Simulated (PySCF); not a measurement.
Gas-phase reaction: CH3SiCl3 + 2 CH3 + 2 SiH3 = 3 SiH3Cl + C3H6 (cyclic)

Method: PySCF energies plus ideal-gas RRHO corrections (1 bar). † marks an energy on the PBE0/def2-TZVP geometry and frequencies; other levels use their own. 6-31G* has spherical d functions here. Open shells (unrestricted): CH3 (multiplicity 2), SiH3 (multiplicity 2); the rest are closed-shell singlets. B3LYP is the form with VWN-RPA correlation. The harmonic model lacks anharmonicity and excited electronic states, which grow with temperature; levels with a mode under 35 cm⁻¹ are left out. Internal rotation in CH3SiCl3 is treated as a harmonic vibration of one conformer, which makes the entropy rough.

ΔH° and ΔS° at 298 K: B3LYP/def2-TZVP† -452 kJ, -184 J/K; BLYP/def2-TZVP† -443 kJ, -184 J/K; HF/6-31G* -307 kJ, -188 J/K; PBE/def2-TZVP† -459 kJ, -184 J/K; r2SCAN/def2-TZVP† -411 kJ, -184 J/K; LDA/def2-TZVP† -554 kJ, -184 J/K.

Question: With the heat capacities included, give log10 K (1 bar) at 600, 800, 1000, 1200, 1400 K from B3LYP/def2-TZVP†, BLYP/def2-TZVP†, HF/6-31G*, PBE/def2-TZVP†, r2SCAN/def2-TZVP†, LDA/def2-TZVP†.

Answer: 
```json
[
 {"T (K)": "600", "B3LYP/def2-TZVP†": "29.4", "BLYP/def2-TZVP†": "28.6", "HF/6-31G*": "16.4", "PBE/def2-TZVP†": "29.9", "r2SCAN/def2-TZVP†": "25.7", "LDA/def2-TZVP†": "38.3"},
 {"T (K)": "800", "B3LYP/def2-TZVP†": "19.3", "BLYP/def2-TZVP†": "18.7", "HF/6-31G*": "9.4", "PBE/def2-TZVP†": "19.7", "r2SCAN/def2-TZVP†": "16.6", "LDA/def2-TZVP†": "26.0"},
 {"T (K)": "1000", "B3LYP/def2-TZVP†": "13.3", "BLYP/def2-TZVP†": "12.8", "HF/6-31G*": "5.2", "PBE/def2-TZVP†": "13.6", "r2SCAN/def2-TZVP†": "11.1", "LDA/def2-TZVP†": "18.6"},
 {"T (K)": "1200", "B3LYP/def2-TZVP†": "9.3", "BLYP/def2-TZVP†": "8.9", "HF/6-31G*": "2.5", "PBE/def2-TZVP†": "9.6", "r2SCAN/def2-TZVP†": "7.5", "LDA/def2-TZVP†": "13.7"},
 {"T (K)": "1400", "B3LYP/def2-TZVP†": "6.4", "BLYP/def2-TZVP†": "6.1", "HF/6-31G*": "0.5", "PBE/def2-TZVP†": "6.7", "r2SCAN/def2-TZVP†": "4.9", "LDA/def2-TZVP†": "10.2"}
]
```
